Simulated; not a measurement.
H₂Al (SMILES [AlH2]), doublet, at a GFN2-xTB geometry (such geometries of metal compounds can be far from the true shape) (the spin is typed, not shown lowest), atoms displaced at random by about 0.08 Å a coordinate; HF/6-31G, gradient.

The input:
Input for the program:
```yaml
crystal:
  periodic: [false, false, false]
  atoms:
    - {symbol: Al, position_ang: [0.03970123, 0.12536919, 0.05818806]}
    - {symbol: H, position_ang: [-0.16846854, -1.49307758, -0.44785096]}
    - {symbol: H, position_ang: [-0.92133328, 1.14364736, -0.53402252]}
basis:
  gaussian:
    orbitals: 6-31G
hamiltonian:
  xc: hf
magnetization: {spin_polarized: true, initial_magnetization: 1}
output: {forces: true}
```

The log (banner, timings and long lists left out):

```
Functional definition: HF
202 factors; integrals over basis functions are off by at most 1.5e-4 eV
mean field evaluation 1: about -6611.4723 eV, gradient 4.8e0 eV
mean field evaluation 2: about -6611.4751 eV, gradient 4.8e0 eV
mean field evaluation 4: about -6611.9527 eV, gradient 5.3e-1 eV
mean field evaluation 8: about -6611.9641 eV, gradient 6.1e-3 eV
mean field -6611.96409217 eV, -242.9851986371 hartree, gradient 2.6e-5 eV, S^2 0.751528; 0 other end points of the search recorded, 0 dependent functions left out
the calculation of the forces begins
reference -6611.96409217 eV, -242.9851986371 hartree; 8, 7 occupied and 9, 10 virtual orbitals, 202 factors
Total energy: -6611.96409217 eV, -242.9851986371 hartree
Atom 0 at     0.039701     0.125369     0.058188 Å, force     0.745710    -1.919101     0.227615 eV/Å
Atom 1 at    -0.168469    -1.493078    -0.447851 Å, force     0.150210     0.915064     0.313223 eV/Å
Atom 2 at    -0.921333     1.143647    -0.534023 Å, force    -0.895919     1.004037    -0.540838 eV/Å
Dipole moment:     0.116732     0.134916     0.125053 e Å
```
